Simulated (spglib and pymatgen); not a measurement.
```cif
data_Ga2Nd4Ni4
_chemical_formula_sum 'Nd4 Ga2 Ni4'
_space_group_name_H-M_alt 'Immm'
_space_group_IT_number 71
_space_group_name_Hall '-I 2 2'
_cell_length_a 4.25789
_cell_length_b 5.40633
_cell_length_c 8.51449
_cell_angle_alpha 90.000
_cell_angle_beta 90.000
_cell_angle_gamma 90.000
loop_
_atom_site_label
_atom_site_type_symbol
_atom_site_symmetry_multiplicity
_atom_site_Wyckoff_symbol
_atom_site_fract_x
_atom_site_fract_y
_atom_site_fract_z
_atom_site_occupancy
Nd1 Nd 4 j 0.00000 0.50000 0.20035 1
Ga1 Ga 2 a 0.00000 0.00000 0.00000 1
Ni1 Ni 4 h 0.00000 0.23891 0.50000 1
```

Task: What layers does a cut along (100) meet, and what is the surface unit cell?

Result: Surface mesh 5.406 Å × 8.514 Å, angle 90.0°, area 46.03 Å². The stacking repeats (up to a lateral shift) every 2.129 Å. Layers (atoms within 0.1 Å grouped), per mesh:

```json
[
 {"layer": "1", "height (Å)": "0.00", "atoms": "Ga Nd2 Ni2", "gap to next (Å)": "2.13"}
]
```

Structure: Materials Project mp-1206785, relaxed with DFT. Analysis: spglib and pymatgen, 0.01 Å.
